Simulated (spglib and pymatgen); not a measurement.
Space group Fm-3m (No. 225); a = 8.4168 Å, b = 8.4168 Å, c = 8.4168 Å, α = 90.00°, β = 90.00°, γ = 90.00°

```
atom  site  symmetry       x       y       z
----  ----  --------  ------  ------  ------
Rb      8c      -43m  0.2500  0.2500  0.2500
Mn      4a      m-3m  0.0000  0.0000  0.0000
F      24e      4m.m  0.0000  0.0000  0.2158
```

Q: How many optical modes are there at Γ, of which symmetry, and which show in IR and Raman spectra?

A: Point group m-3m, 9 atoms in the primitive cell, 27 modes. Γ = A1g + Eg + T1g + 2T2g + 4T1u + T2u. Acoustic: T1u. IR active: 3T1u. Raman active: A1g + Eg + 2T2g. Silent: T1g + T2u. (Labels as in phonopy's character tables, standard setting.)

Q: State what symmetry allows for the dielectric, piezoelectric and elastic tensors.

A: 
```
Quantity                                                                               Result
------------------------  -------------------------------------------------------------------
Point group                                                                              m-3m
Centre of inversion                                                                       yes
Chiral (Sohncke) group                                                                     no
Spontaneous polarisation                                                            forbidden
Dielectric tensor                                       1 independent; non-zero ε11, ε22, ε33
Piezoelectric tensor                                                                 all zero
Elastic tensor            3 independent; non-zero C11, C12, C13, C22, C23, C33, C44, C55, C66
```

(Cartesian frame: a along x, b in the xy plane; Voigt indices.)

Coordinates from mp-558111 of the Materials Project (computed, not measured). By spglib and pymatgen, symprec 0.01 Å.
